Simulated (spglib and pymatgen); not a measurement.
# Hf10MnSb5 structure problem

```
Hf10MnSb5
1.0
   -5.49622     5.49622     2.77633
    5.49622    -5.49622     2.77633
    5.49622     5.49622    -2.77633
Hf Mn Sb
10 1 5
Direct
  0.33582   0.47743   0.29399
  0.47743   0.18344   0.14161
  0.18344   0.04183   0.70601
  0.04183   0.33582   0.85839
  0.66418   0.95817   0.14161
  0.52257   0.66418   0.70601
  0.81656   0.52257   0.85839
  0.95817   0.81656   0.29399
  0.50000   0.00000   0.50000
  0.00000   0.50000   0.50000
  0.50000   0.50000   0.00000
  0.91412   0.08588   0.50000
  0.08588   0.58588   0.17176
  0.58588   0.41412   0.50000
  0.41412   0.91412   0.82824
  0.00000   0.00000   0.00000
```

Question: Compute the reciprocal basis b1, b2, b3 (a_i·b_j = 2π δ_ij).

Answer: rows in 1/Å:
```
0.0000  0.5716  1.1316
0.5716  0.0000  1.1316
0.5716  0.5716  0.0000
```

Zone volume 0.7394 Å⁻³.

Question: How many irreducible k-points remain of a Γ-centred 10×10×10 mesh, with time reversal?

Answer: 102 of 1000.

Structure: Materials Project mp-1224484, relaxed with DFT. Worked out with spglib and pymatgen to 0.01 Å.
